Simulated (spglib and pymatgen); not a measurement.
```cif
data_Li4O16Sn4V4
_chemical_formula_sum 'Li4 V4 Sn4 O16'
_space_group_name_H-M_alt 'Imma'
_space_group_IT_number 74
_space_group_name_Hall '-I 2b 2'
_cell_length_a 6.04975
_cell_length_b 6.27856
_cell_length_c 8.90522
_cell_angle_alpha 90.000
_cell_angle_beta 90.000
_cell_angle_gamma 90.000
loop_
_atom_site_label
_atom_site_type_symbol
_atom_site_symmetry_multiplicity
_atom_site_Wyckoff_symbol
_atom_site_fract_x
_atom_site_fract_y
_atom_site_fract_z
_atom_site_occupancy
Li1 Li 4 e 0.00000 0.75000 0.12726 1
V1 V 4 c 0.25000 0.25000 0.25000 1
Sn1 Sn 4 b 0.00000 0.00000 0.50000 1
O1 O 8 i 0.26714 0.25000 0.01039 1
O2 O 8 h 0.00000 0.03082 0.26406 1
```

Question: What layers does a cut along (010) meet, and what is the surface unit cell?

Answer: Surface mesh 6.050 Å × 8.905 Å, angle 90.0°, area 53.87 Å². The stacking repeats (up to a lateral shift) every 3.139 Å. Layers (atoms within 0.1 Å grouped), per mesh:

```csv
layer,height (Å),atoms,formal charge,gap to next (Å)
1,0.00,O2,-4,0.19
2,0.19,Sn2,+4,0.19
3,0.39,O2,-4,1.38
4,1.76,Li2 O4 V2,+4,1.38
```

With formal charges Li +1, V +5, Sn +2, O -2: every repeat unit of whole layers carries a dipole, Tasker type III (polar); the ideal cut needs charge compensation.

Coordinates from mp-850189 of the Materials Project (computed, not measured). Analysis: spglib and pymatgen, 0.01 Å.
